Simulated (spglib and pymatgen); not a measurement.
# Ce₂Mn₃Cu₉As₇: one structure

```
Ce2Mn3Cu9As7
1.0
    9.83213     0.00000     0.00000
   -4.91606     8.51487     0.00000
    0.00000     0.00000     4.00178
Ce Mn Cu As
2 3 9 7
Cartesian
  0.00000   0.00000   0.00000
  4.91606   2.83829   2.00089
  1.67982   4.87477   2.00089
 -1.53430   4.62273   2.00089
 -0.14552   7.53226   2.00089
  3.90680   5.26986   0.00000
  7.52650   2.49656   0.00000
  3.31490   0.74846   0.00000
  0.20156   3.27823   0.00000
 -2.17782   6.70121   0.00000
  1.97626   7.05032   0.00000
  1.64147   2.08700   2.00089
  5.90272   6.04982   2.00089
  7.20400   0.37806   2.00089
  2.65861   3.16413   0.00000
  6.32698   4.63039   0.00000
  5.76261   0.72036   0.00000
 -0.86670   2.13127   2.00089
 -2.63698   8.19982   2.00089
  3.50368   6.69865   2.00089
  0.00000   5.67658   0.00000
```

### Question
Compute the reciprocal basis b1, b2, b3 (a_i·b_j = 2π δ_ij).

### Answer
rows in 1/Å:
```
0.6390  0.3690  0.0000
0.0000  0.7379  0.0000
0.0000  0.0000  1.5701
```

Zone volume 0.7404 Å⁻³.

### Question
How many irreducible k-points remain of a Γ-centred 6×6×12 mesh, with time reversal?

### Answer
56 of 432.

Structure: Materials Project mp-1191913, relaxed with DFT. By spglib and pymatgen, symprec 0.01 Å.
